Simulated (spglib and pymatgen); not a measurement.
Simulated powder pattern, Co Kα, λ = 1.79026 Å (kinematic, ideal powder, no thermal factors, no anomalous dispersion; the 14 strongest lines at most, above 1 %, up to 2θ = 90°):

```tsv
2θ (°)	I/Imax (%)
18.37	66
21.24	10
30.22	5.7
35.60	44
37.24	8.7
43.26	100
47.37	16
53.68	23
57.23	34
62.85	70
75.37	5.2
79.36	16
82.32	8.5
87.21	10
```

Question: To which candidate does the pattern belong?
A) Al(VS2)4, F-43m (No. 216), a = b = c = 9.7125 Å, α = β = γ = 90.00°
B) V2CrS4, C2/m (No. 12), a = 12.5218 Å, b = 3.2899 Å, c = 5.8462 Å, α = γ = 90.00°, β = 115.12°
C) Al2VNi9, P4/mmm (No. 123), a = b = 3.5236 Å, c = 10.5167 Å, α = β = γ = 90.00°
D) Li3VS4, P-43m (No. 215), a = b = c = 5.9331 Å, α = β = γ = 90.00°

Answer: A, Al(VS2)4, F-43m (No. 216), a = b = c = 9.7125 Å, α = β = γ = 90.00°

Other candidates: Li3VS4, DFT-relaxed, Materials Project mp-760375; V2CrS4, DFT-relaxed, Materials Project mp-1078077; Al2VNi9, DFT-relaxed, Materials Project mp-1228540.

Structure: Materials Project mp-1103718, relaxed with DFT. Analysis: spglib and pymatgen, 0.01 Å.
